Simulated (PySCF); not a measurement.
Gas-phase reaction: 3 GeH2F2 + 3 Cl → GeHCl3 + 2 GeHF3 + 3 H

Computed with PySCF (xtb for GFN2) and rigid-rotor harmonic-oscillator thermochemistry at 1 bar. † marks an energy on the PBE0/def2-TZVP geometry and frequencies; other levels use their own. CCSD(T) freezes the core. 6-31G* has spherical d functions here. Open shells (unrestricted): Cl (multiplicity 2, electronic degeneracy 6), H (multiplicity 2); the rest are closed-shell singlets. GFN2 has no spin-polarisation term. Spin-orbit splitting is ignored; it lowers the true energy and changes the entropy of Cl. Ge: all electrons, no relativistic terms. GeH2F2, GeHF3: computed as isolated molecules; such fragments, hydroxides, amides, oligomers or adducts are transient or little studied in the gas. CCSD(T) isn't extrapolated to the basis-set limit; its ΔH°(298 K) is -118.8 kJ in def2-SVP and -158.3 kJ in def2-TZVPP. The harmonic model lacks anharmonicity and excited electronic states, which grow with temperature; levels with a mode under 35 cm⁻¹ are left out.

ΔH° and ΔS° at 298 K: BLYP/def2-TZVP† -124 kJ, -74 J/K; CCSD(T)/def2-SVP† -119 kJ, -74 J/K; GFN2-xTB -18 kJ, -62 J/K; HF/6-31G* -63 kJ, -76 J/K.

Task: With the heat capacities included, give log10 K (1 bar) at 800, 1200, 1600, 1800, 2000 K from BLYP/def2-TZVP†, CCSD(T)/def2-SVP†, GFN2-xTB, HF/6-31G*.

Result: 
```tsv
T (K)	BLYP/def2-TZVP†	CCSD(T)/def2-SVP†	GFN2-xTB	HF/6-31G*
800	4.9	4.6	-1.4	0.9
1200	2.6	2.4	-1.4	-0.1
1600	1.5	1.4	-1.4	-0.5
1800	1.2	1.0	-1.4	-0.6
2000	0.9	0.8	-1.3	-0.7
```
